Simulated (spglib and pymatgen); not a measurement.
**Ca₃SiO in Imma**

Space group Imma (No. 74); a = 6.650 Å, b = 9.410 Å, c = 6.670 Å, α = β = γ = 90.00°

```json
[
 {"atom": "Ca", "site": "4e", "symmetry": "mm2", "x": "0.0000", "y": "0.2500", "z": "0.4661"},
 {"atom": "Ca", "site": "8g", "symmetry": ".2.", "x": "0.2500", "y": "0.5173", "z": "0.2500"},
 {"atom": "Si", "site": "4e", "symmetry": "mm2", "x": "0.0000", "y": "0.7500", "z": "0.0011"},
 {"atom": "O", "site": "4b", "symmetry": "2/m..", "x": "0.0000", "y": "0.0000", "z": "0.5000"}
]
```

Question: Expand the sites to the full conventional cell.

Answer: 20 atoms, in fractional coordinates:

```
atom       x       y       z
----  ------  ------  ------
Ca    0.0000  0.2500  0.4661
Ca    0.0000  0.7500  0.5339
Ca    0.5000  0.2500  0.0339
Ca    0.5000  0.7500  0.9661
Ca    0.2500  0.0173  0.7500
Ca    0.2500  0.4827  0.7500
Ca    0.2500  0.5173  0.2500
Ca    0.2500  0.9827  0.2500
Ca    0.7500  0.0173  0.7500
Ca    0.7500  0.4827  0.7500
Ca    0.7500  0.5173  0.2500
Ca    0.7500  0.9827  0.2500
Si    0.0000  0.2500  0.9989
Si    0.0000  0.7500  0.0011
Si    0.5000  0.2500  0.5011
Si    0.5000  0.7500  0.4989
O     0.0000  0.0000  0.5000
O     0.0000  0.5000  0.5000
O     0.5000  0.0000  0.0000
O     0.5000  0.5000  0.0000
```

Coordinates from mp-1205330 of the Materials Project (computed, not measured). Worked out with spglib and pymatgen to 0.01 Å.
